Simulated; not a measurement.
DFT, PBE, plane waves, the program's default PAW files: GaP, long cell, atoms displaced (from the phase in space group 216, mp-2490) (P8Ga8), 16 atoms. Basis and mesh were picked for this test and aren't claimed converged.

```json
{
  "cell": "3.85, 3.85, 30.84 Å; 60, 60, 60°",
  "distance_to_the_nearest_atom": "2.29 to 2.35 Å",
  "task": "single point",
  "k mesh": "6×6×1",
  "hamiltonian.xc": "pbe",
  "kind_of_files": "paw",
  "scf.occupations.method": "fermi_dirac",
  "scf.occupations.width": "0.05 eV",
  "scf.initial_density.chi_scale": "0.1",
  "output.forces": "true",
  "binding of workers (--pin)": "off",
  "k-point pools (--kpoint-pools)": "1",
  "memory maximum (--max-ram)": "8GiB",
  "accuracy": "medium (default)",
  "basis.precision": "auto (default)",
  "basis.xc_grid": "2 (default)",
  "scf.eigensolver.kind": "auto (default)",
  "scf.convergence.dr2_threshold": "3.24046e-07 (default)",
  "scf.lower_state_search": "light (default)",
  "k-points after symmetry": "20",
  "bands_at_the_start": "88",
  "electrons": "144",
  "plane waves at Γ": "6313",
  "cutoff (eV)": "420",
  "FFT grid": "27×27×216",
  "symmetry_operations": "1"
}
```

Settings of this run: scf.mixing.algorithm = anderson, scf.mixing.preconditioner = auto, scf.mixing.ndim = 1, scf.algorithm = auto; 4 threads.

```tsv
iteration	dr2 (eV)	Hψ
1	5.54e0	7311
2	1.57e0	2428
3	5.49e-1	1714
4	2.09e-1	1731
5	8.44e-2	1794
6	3.58e-2	1732
7	1.58e-2	1684
8	7.18e-3	1617
9	3.35e-3	1596
10	1.59e-3	1674
11	7.69e-4	1661
12	3.77e-4	1630
13	1.87e-4	1634
14	9.30e-5	1847
15	4.66e-5	1739
16	2.35e-5	1672
17	1.19e-5	1743
18	6.03e-6	1726
19	3.07e-6	1743
20	1.56e-6	1736
21	7.98e-7	1743
22	4.08e-7	1760
23	2.07e-7	4592
```

It converged after 23 SCF iterations (all cycles of the run, searches included).

Problem. The cycle is slow. Which setting should be changed?

Solution. Several could match; the one computed here: scf.mixing.ndim = not set (9 SCF iterations (all cycles of the run, searches included)) or scf.mixing.ndim = 16 (9 SCF iterations (all cycles of the run, searches included)) or scf.mixing.ndim = 4 (10 SCF iterations (all cycles of the run, searches included)), all else kept. The first change moves the result by: energy under 0.001 meV/atom, forces (largest component) 0.045 meV/Å. Counts are of single runs.

Keys are those of the program.
